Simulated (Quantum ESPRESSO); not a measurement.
**Quantum ESPRESSO run on Li2S (Fm-3m, 3 atoms in the cell): self-consistent single point**

Method of the run: LDA (PZ), GBRV 1.5 ultrasoft (LDA) pseudopotentials (plane waves; Quantum ESPRESSO 7.5).

This input was run:

```fortran
&control
    calculation = 'scf'
    prefix = 'pwscf'
    outdir = './tmp/'
    pseudo_dir = './'
    tprnfor = .true.
    tstress = .true.
/
&system
    ibrav = 2
    celldm(1) = 10.75518727
    nat = 3
    ntyp = 2
    ecutwfc = 40
    ecutrho = 200
    occupations = 'smearing'
    smearing = 'fermi-dirac'
    degauss = 0.000734986
/
&electrons
    conv_thr = 1.0d-10
    mixing_beta = 0.7
/
ATOMIC_SPECIES
Li     6.9400  li_lda_v1.4.uspp.F.UPF
S     32.0600  s_lda_v1.4.uspp.F.UPF
ATOMIC_POSITIONS crystal
Li    0.25000000    0.25000000    0.25000000
Li    0.75000000    0.75000000    0.75000000
S     0.00000000    0.00000000    0.00000000
K_POINTS automatic
8 8 8  0 0 0
```

Log, with long lists cut:

```
     G-vector sticks info
     --------------------
     sticks:   dense  smooth     PW     G-vecs:    dense   smooth      PW
     Sum         805     649    199                14841    10777    1837

     bravais-lattice index     =            2
     lattice parameter (alat)  =      10.7552  a.u.
     unit-cell volume          =     311.0240 (a.u.)^3
     number of atoms/cell      =            3
     number of atomic types    =            2
     number of electrons       =        12.00
     number of Kohn-Sham states=           10
     kinetic-energy cutoff     =      40.0000  Ry
     charge density cutoff     =     200.0000  Ry
     scf convergence threshold =      1.0E-10
     mixing beta               =       0.7000
     number of iterations used =            8  plain     mixing
     Exchange-correlation=  SLA  PZ   NOGX NOGC
                           (   1   1   0   0   0   0   0)

     crystal axes: (cart. coord. in units of alat)
               a(1) = (  -0.500000   0.000000   0.500000 )
               a(2) = (   0.000000   0.500000   0.500000 )
               a(3) = (  -0.500000   0.500000   0.000000 )

     reciprocal axes: (cart. coord. in units 2 pi/alat)
               b(1) = ( -1.000000 -1.000000  1.000000 )
               b(2) = (  1.000000  1.000000  1.000000 )
               b(3) = ( -1.000000  1.000000 -1.000000 )

     ./li_lda_v1.4.uspp.F.UPF
     Pseudo is Ultrasoft, Zval =  3.0
     Using radial grid of  751 points,  5 beta functions with:
     Q(r) pseudized with 10 coefficients,  rinner =    1.150   1.150   1.150

     ./s_lda_v1.4.uspp.F.UPF
     Pseudo is Ultrasoft + core correction, Zval =  6.0
     Using radial grid of  907 points,  6 beta functions with:
     Q(r) pseudized with  8 coefficients,  rinner =    1.300   1.300   1.300
                                                       1.300   1.300

     atomic species   valence    mass     pseudopotential
     Li                3.00     6.94000     Li( 1.00)
     S                 6.00    32.06000     S ( 1.00)

     48 Sym. Ops., with inversion, found

   Cartesian axes

     site n.     atom                  positions (alat units)
         1        Li     tau(   1) = (  -0.2500000   0.2500000   0.2500000  )
         2        Li     tau(   2) = (  -0.7500000   0.7500000   0.7500000  )
         3        S      tau(   3) = (   0.0000000   0.0000000   0.0000000  )

     number of k points=    29  Fermi-Dirac smearing, width (Ry)=  0.0007
                       cart. coord. in units 2pi/alat
        k(    1) = (   0.0000000   0.0000000   0.0000000), wk =   0.0039062
        k(    2) = (  -0.1250000   0.1250000  -0.1250000), wk =   0.0312500
        k(    3) = (  -0.2500000   0.2500000  -0.2500000), wk =   0.0312500
   [... 26 lines left out ...]

     Dense  grid:    14841 G-vectors     FFT dimensions: (  36,  36,  36)

     Smooth grid:    10777 G-vectors     FFT dimensions: (  32,  32,  32)

     Initial potential from superposition of free atoms

     starting charge      11.0985, renormalised to      12.0000

     Self-consistent Calculation

     iteration #  1     ecut=    40.00 Ry     beta= 0.70
     Davidson diagonalization with overlap
     ethr =  1.00E-02,  avg # of iterations =  4.0

     Threshold (ethr) on eigenvalues was too large:
     Diagonalizing with lowered threshold

     Davidson diagonalization with overlap
     ethr =  6.73E-04,  avg # of iterations =  1.5

     total energy              =     -52.98543716 Ry
     estimated scf accuracy    <       0.08137098 Ry

     iteration #  2     ecut=    40.00 Ry     beta= 0.70
     Davidson diagonalization with overlap
     ethr =  6.78E-04,  avg # of iterations =  1.1

     total energy              =     -52.98770881 Ry
     estimated scf accuracy    <       0.00483619 Ry

     iteration #  3     ecut=    40.00 Ry     beta= 0.70
     Davidson diagonalization with overlap
     ethr =  4.03E-05,  avg # of iterations =  4.2

     total energy              =     -52.98960098 Ry
     estimated scf accuracy    <       0.00014689 Ry

   [... 5 blocks of this kind left out ...]

     iteration #  9     ecut=    40.00 Ry     beta= 0.70
     Davidson diagonalization with overlap
     ethr =  3.21E-11,  avg # of iterations =  2.6

     total energy              =     -52.98969680 Ry
     estimated scf accuracy    <          1.0E-09 Ry

     iteration # 10     ecut=    40.00 Ry     beta= 0.70
     Davidson diagonalization with overlap
     ethr =  8.41E-12,  avg # of iterations =  2.0

     End of self-consistent calculation

          k = 0.0000 0.0000 0.0000 (  1363 PWs)   bands (ev):

   -41.0664 -41.0173  -8.8991   2.0956   2.0956   2.0956   6.1649   8.1028
     8.1028   8.1028

          k =-0.1250 0.1250-0.1250 (  1333 PWs)   bands (ev):

   -41.0644 -41.0191  -8.8425   1.4769   2.0037   2.0037   6.6011   8.3405
     8.3405   8.4689

   [... 27 blocks of this kind left out ...]

     the Fermi energy is     2.8796 ev

!    total energy              =     -52.98969680 Ry
     estimated scf accuracy    <          4.2E-11 Ry
     smearing contrib. (-TS)   =       0.00000000 Ry
     internal energy E=F+TS    =     -52.98969680 Ry

     The total energy is F=E-TS. E is the sum of the following terms:
     one-electron contribution =     -17.39905946 Ry
     hartree contribution      =       9.59527352 Ry
     xc contribution           =     -14.97377918 Ry
     ewald contribution        =     -30.21213168 Ry

     convergence has been achieved in  10 iterations

     Forces acting on atoms (cartesian axes, Ry/au):

     atom    1 type  1   force =     0.00000000    0.00000000    0.00000000
   [... zero for the other atoms too ...]

     Total force =     0.000000     Total SCF correction =     0.000000

          total   stress  (Ry/bohr**3)                   (kbar)     P=      -26.60
  -0.00018081  -0.00000000   0.00000000          -26.60       -0.00        0.00
  -0.00000000  -0.00018081   0.00000000           -0.00      -26.60        0.00
   0.00000000   0.00000000  -0.00018081            0.00        0.00      -26.60

   JOB DONE.
```

The run converged in 10 iterations.

The starting cell has typed, rounded lattice constants, without a prior relaxation at this level. Its lattice was rescaled by up to half a per cent.
